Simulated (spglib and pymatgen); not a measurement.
**Cs₂KInCl₆: one structure**

This cell was written in a non-standard basis with a shifted origin.

```yaml
crystal:
  lattice:
    - [5.57812, 5.57812, 0.00000]
    - [-5.57812, 5.57812, 0.00000]
    - [5.57812, 11.15625, 5.57812]
  atoms:
    - { symbol: Cl, position: [0.63933, 0.19807, 0.72600] }
    - { symbol: Cl, position: [0.72505, 0.19807, 0.18314] }
    - { symbol: Cl, position: [0.18219, 0.19807, 0.72600] }
    - { symbol: Cl, position: [0.18219, 0.65521, 0.72600] }
    - { symbol: Cl, position: [0.63933, 0.65521, 0.72600] }
    - { symbol: Cl, position: [0.09647, 0.65521, 0.26886] }
    - { symbol: Cs, position: [0.66076, 0.67664, 0.22600] }
    - { symbol: Cs, position: [0.16076, 0.17664, 0.22600] }
    - { symbol: In, position: [0.41076, 0.42664, 0.72600] }
    - { symbol: K, position: [0.91076, 0.92664, 0.72600] }
```

Find the space group, the conventional cell and the occupied Wyckoff positions.

Cubic, point group m-3m, Pearson symbol cF40; the primitive cell holds 10 atoms. Sites, in one of the equivalent choices of origin:

Space group Fm-3m (No. 225); a = 11.1562 Å, b = 11.1562 Å, c = 11.1562 Å, α = 90.00°, β = 90.00°, γ = 90.00°

```csv
atom,site,symmetry,x,y,z
K,4b,m-3m,0.5000,0.5000,0.5000
Cs,8c,-43m,0.2500,0.2500,0.2500
In,4a,m-3m,0.0000,0.0000,0.0000
Cl,24e,4m.m,0.0000,0.0000,0.2286
```

Coordinates from mp-1112759 of the Materials Project (computed, not measured). By spglib and pymatgen, symprec 0.01 Å.
